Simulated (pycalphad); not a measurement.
## Effect of Fe content in Al-Mg-Fe-Cu

CALPHAD calculation (pycalphad, COST 507 light-alloy database (1999)), 1 atm. These are 1990s assessments: newer ones move some temperatures and phases. Not assessed as a whole: an extrapolation from subsystems, which can miss ternary compounds. Amounts are mole fractions of atoms. Diffusion is slow at the low end, where real alloys seldom reach equilibrium.

```json
[
 {"alloy": "Al-0.2496Mg-0.148Fe-18.4Cu (wt.%)", "liquidus (K)": "879", "first solid": "fcc", "solidus (K)": "815", "phases at 350 K": "fcc 0.73, ALCU_THETA 0.25, SPHASE 0.01, AL13FE4 under 0.01"},
 {"alloy": "Al-0.2494Mg-0.2957Fe-18.38Cu (wt.%)", "liquidus (K)": "881", "first solid": "AL13FE4", "solidus (K)": "815", "phases at 350 K": "fcc 0.73, ALCU_THETA 0.25, SPHASE 0.01, AL13FE4 0.01"},
 {"alloy": "Al-0.2491Mg-0.4617Fe-18.37Cu (wt.%)", "liquidus (K)": "913", "first solid": "AL13FE4", "solidus (K)": "815", "phases at 350 K": "fcc 0.72, ALCU_THETA 0.25, SPHASE 0.01, AL13FE4 0.01"},
 {"alloy": "Al-0.249Mg-0.6089Fe-18.35Cu (wt.%)", "liquidus (K)": "935", "first solid": "AL13FE4", "solidus (K)": "815", "phases at 350 K": "fcc 0.72, ALCU_THETA 0.25, AL13FE4 0.01, SPHASE 0.01"},
 {"alloy": "Al-0.2474Mg-1.815Fe-18.24Cu (wt.%)", "liquidus (K)": "1034", "first solid": "AL13FE4", "solidus (K)": "814", "phases at 350 K": "fcc 0.69, ALCU_THETA 0.25, AL13FE4 0.04, SPHASE 0.01"}
]
```

Database names, with the compositions (at.%) that they take in these runs: AL13FE4: Al 76 Fe 24; ALCU_THETA: Al 67 Cu 32; SPHASE: Al 50 Mg 25 Cu 25.
